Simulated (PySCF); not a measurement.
Gas-phase reaction: 2 InF3 + InH3 → 3 HF + 3 InF

Computed with PySCF and rigid-rotor harmonic-oscillator thermochemistry at 1 bar. † marks an energy on the PBE0/def2-TZVP geometry and frequencies. MP2 and CCSD(T) freeze the core. All species are closed-shell singlets. In: scalar-relativistic def2 core potential, no spin-orbit coupling. InH3: computed as isolated molecules; such fragments, hydroxides, amides, oligomers or adducts are transient or little studied in the gas. MP2 isn't extrapolated to the basis-set limit; its ΔH°(298 K) is -74.9 kJ in def2-SVP and -211.1 kJ in def2-TZVPP. CCSD(T) isn't extrapolated to the basis-set limit; its ΔH°(298 K) is -129.4 kJ in def2-SVP and -184.4 kJ in def2-TZVPP. The harmonic model lacks anharmonicity and excited electronic states, which grow with temperature; levels with a mode under 35 cm⁻¹ are left out.

ΔH° and ΔS° at 298 K: CCSD(T)/def2-SVP† -129 kJ, 381 J/K; HF/def2-TZVP† -148 kJ, 381 J/K; M06-2X/def2-TZVP† -162 kJ, 381 J/K; MP2/def2-SVP† -75 kJ, 381 J/K.

**Question.** With the heat capacities included, give log10 K (1 bar) at 500, 600, 1000, 1400, 2500 K from CCSD(T)/def2-SVP†, HF/def2-TZVP†, M06-2X/def2-TZVP†, MP2/def2-SVP†.

**Answer.** 
```
T (K)  CCSD(T)/def2-SVP†  HF/def2-TZVP†  M06-2X/def2-TZVP†  MP2/def2-SVP†
-----  -----------------  -------------  -----------------  -------------
500                 33.4           35.3               36.8           27.7
600                 31.1           32.7               33.9           26.4
1000                26.3           27.3               28.0           23.5
1400                24.1           24.8               25.3           22.1
2500                21.2           21.6               21.9           20.1
```
